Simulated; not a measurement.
Consider the energy change from cell B to cell A (net 1 O added, other atoms rearranged, in a slab cell with four atoms a plane). Reaction: cell B + 1/2 O2 (gas) → cell A. A negative value means that the right-hand side lies lower.

Cell A: a slab of composition C24H8O5Si24 built on SiC (4H, P6₃mc) (0001), with 24 atoms on that crystal's sites, 61 atoms, hexagonal cell of 6.19 Å (33.2 Å²), symmetry P1 within 0.02 Å, 16.9 Å thick under 16 Å of vacuum, in-plane vectors held at the crystal's; planes from bottom to top: H4 | Si4 | C4 | Si4 | C4 | Si4 | C4 | Si4 | C4 | Si4 | C4 | Si4 | C4O | H4O4; foreign atoms: four times H bound to 1 Si at 1.50 Å; OH bound through O to 1 C at 1.48 Å; two times OH bound through O to 1 C at 1.46 Å; OH bound through O to 1 C at 1.45 Å; O bound to 1 C at 1.34 Å and 1 Si at 1.63 Å; spin state with PBE: run without spin, k-point mesh 4×4×1.
```
CELL_PARAMETERS angstrom
      6.18824     0.00000     0.00000
     -3.09412     5.35917     0.00000
      0.00000     0.00000    33.26930
ATOMIC_POSITIONS crystal
  Si 0.16833 0.33855 0.28674
  C  0.00170 0.00522 0.30537
  Si 0.00171 0.00522 0.36236
  C  0.33507 0.17191 0.38133
  Si 0.33515 0.17196 0.43848
  C  0.00173 0.00516 0.45760
  Si 0.00249 0.00529 0.51455
  C  0.16822 0.33828 0.53352
  Si 0.16713 0.33823 0.59070
  C  0.00705 0.00580 0.61011
  Si 0.00212 0.99032 0.66745
  C  0.30049 0.21019 0.69585
  Si 0.16834 0.83855 0.28673
  C  0.00165 0.50521 0.30535
  Si 0.00163 0.50520 0.36235
  C  0.33490 0.67190 0.38131
  Si 0.33479 0.67191 0.43845
  C  0.00140 0.50503 0.45765
  Si 0.00113 0.50497 0.51464
  C  0.16906 0.83850 0.53344
  Si 0.16937 0.83772 0.59056
  C  0.99819 0.50376 0.60868
  Si 0.99031 0.49302 0.66521
  C  0.31576 0.67770 0.68459
  Si 0.66830 0.33855 0.28674
  C  0.50167 0.00523 0.30536
  Si 0.50169 0.00523 0.36236
  C  0.83505 0.17188 0.38130
  Si 0.83511 0.17188 0.43845
  C  0.50197 0.00520 0.45763
  Si 0.50184 0.00540 0.51459
  C  0.66669 0.33868 0.53349
  Si 0.66635 0.33972 0.59064
  C  0.50302 0.00721 0.60974
  Si 0.52892 0.99097 0.66577
  C  0.85274 0.16251 0.68446
  Si 0.66835 0.83856 0.28675
  C  0.50165 0.50522 0.30537
  Si 0.50165 0.50524 0.36237
  C  0.83499 0.67188 0.38131
  Si 0.83497 0.67186 0.43845
  C  0.50160 0.50556 0.45758
  Si 0.50116 0.50534 0.51451
  C  0.66932 0.83886 0.53371
  Si 0.67139 0.83945 0.59091
  C  0.49874 0.50595 0.61055
  Si 0.49028 0.51798 0.66787
  C  0.82334 0.65574 0.68625
  H  0.16837 0.33853 0.24164
  H  0.16837 0.83860 0.24164
  H  0.66822 0.33855 0.24164
  H  0.66836 0.83854 0.24165
  O  0.26282 0.25857 0.73806
  H  0.41213 0.27337 0.75099
  O  0.28657 0.68766 0.72809
  H  0.27414 0.53233 0.73890
  O  0.82233 0.15604 0.72788
  H  0.94115 0.11502 0.74002
  O  0.82979 0.66982 0.73002
  H  0.98369 0.66988 0.73793
  O  0.47927 0.14954 0.69991
```

Cell B: a slab of composition C24H8O4Si24 built on SiC (4H, P6₃mc) (0001), with 24 atoms on that crystal's sites, 60 atoms, hexagonal cell of 6.19 Å (33.2 Å²), symmetry Cm within 0.02 Å, 16.6 Å thick under 16 Å of vacuum, in-plane vectors held at the crystal's; planes from bottom to top: H4 | Si4 | C4 | Si4 | C4 | Si4 | C4 | Si4 | C4 | Si4 | C4 | Si4 | C4 | H4O4, its two faces unlike (dipole correction applied); foreign atoms: four times H bound to 1 Si at 1.50 Å; four times OH bound through O to 1 C at 1.47 Å; spin state with PBE: run without spin, k-point mesh 4×4×1.
```
CELL_PARAMETERS angstrom
      6.18824     0.00000     0.00000
     -3.09412     5.35917     0.00000
      0.00000     0.00000    32.57834
ATOMIC_POSITIONS crystal
  Si 0.16951 0.33171 0.29176
  C  0.00284 0.99837 0.31078
  Si 0.00283 0.99836 0.36899
  C  0.33616 0.16502 0.38834
  Si 0.33614 0.16500 0.44670
  C  0.00280 0.99832 0.46626
  Si 0.00278 0.99830 0.52443
  C  0.16944 0.33163 0.54379
  Si 0.16936 0.33157 0.60216
  C  0.00268 0.99823 0.62166
  Si 0.99861 0.99614 0.67989
  C  0.33202 0.16284 0.69961
  Si 0.16951 0.83171 0.29176
  C  0.00284 0.49837 0.31078
  Si 0.00283 0.49836 0.36899
  C  0.33616 0.66502 0.38834
  Si 0.33614 0.66500 0.44670
  C  0.00280 0.49832 0.46626
  Si 0.00278 0.49830 0.52443
  C  0.16944 0.83163 0.54379
  Si 0.16936 0.83157 0.60216
  C  0.00268 0.49823 0.62166
  Si 0.99861 0.49614 0.67989
  C  0.33202 0.66284 0.69961
  Si 0.66951 0.33171 0.29176
  C  0.50284 0.99837 0.31078
  Si 0.50283 0.99836 0.36899
  C  0.83616 0.16502 0.38834
  Si 0.83614 0.16500 0.44670
  C  0.50280 0.99832 0.46626
  Si 0.50278 0.99830 0.52443
  C  0.66944 0.33163 0.54379
  Si 0.66936 0.33157 0.60216
  C  0.50268 0.99823 0.62166
  Si 0.49861 0.99614 0.67989
  C  0.83202 0.16284 0.69961
  Si 0.66951 0.83171 0.29176
  C  0.50284 0.49837 0.31078
  Si 0.50283 0.49836 0.36899
  C  0.83616 0.66502 0.38834
  Si 0.83614 0.66500 0.44670
  C  0.50280 0.49832 0.46626
  Si 0.50278 0.49830 0.52443
  C  0.66944 0.83163 0.54379
  Si 0.66936 0.83157 0.60216
  C  0.50268 0.49823 0.62166
  Si 0.49861 0.49614 0.67989
  C  0.83202 0.66284 0.69961
  H  0.16951 0.33172 0.24571
  H  0.16951 0.83172 0.24571
  H  0.66951 0.33172 0.24571
  H  0.66951 0.83172 0.24571
  O  0.31425 0.15401 0.74469
  H  0.48456 0.23900 0.75549
  O  0.31425 0.65401 0.74469
  H  0.48456 0.73900 0.75549
  O  0.81425 0.15401 0.74469
  H  0.98456 0.23900 0.75549
  O  0.81425 0.65401 0.74469
  H  0.98456 0.73900 0.75549
```

Reference: an isolated O2 molecule (triplet) in a box of 11 × 11 × 13 Å.

Plane-wave PAW calculations with the program, its default PAW set, cutoff 420 eV, 500 eV for r2SCAN. The structures are at rest with PBE, within the held lattices; other levels are single points on them. HSE06 runs on coarser k-point meshes, mended by the PBE difference between the two meshes. Neutral cells; Fermi-Dirac smearing of at most 0.05 eV in the solids, energies taken to zero width. The lattices are those relaxed with PBE or held as stated, so at other levels the solids can be strained, which adds to the spread. Larger cells are relaxed from a start prepared with the learned potential CHGNet, on a coarser mesh till forces fall under 0.03 eV/Å, which some starts already meet. A dispersion term (D3(BJ), or D4 for r2SCAN) was computed beside these levels and is taken off wherever the name lacks it. No zero-point or thermal terms. Cells are local rest points, mostly with their start's symmetry. No correction for cell size. Cell B has symmetry Cm within 0.02 Å and got no random move, so less symmetric positions, which may lie lower, weren't tried.

### Question
Give the value at the level r2SCAN.

### Answer
0.07 eV, for cell B + 1/2 O2 (gas) → cell A.

### Question
What do the other levels give, and how wide is the spread?

### Answer
| Functional | value (eV) | less r2SCAN |
|---|---|---|
| PBE | 0.22 | 0.15 |
| HSE06 | 0.14 | 0.07 |

The levels shown span 0.15 eV, from r2SCAN (0.07) to PBE (0.22).
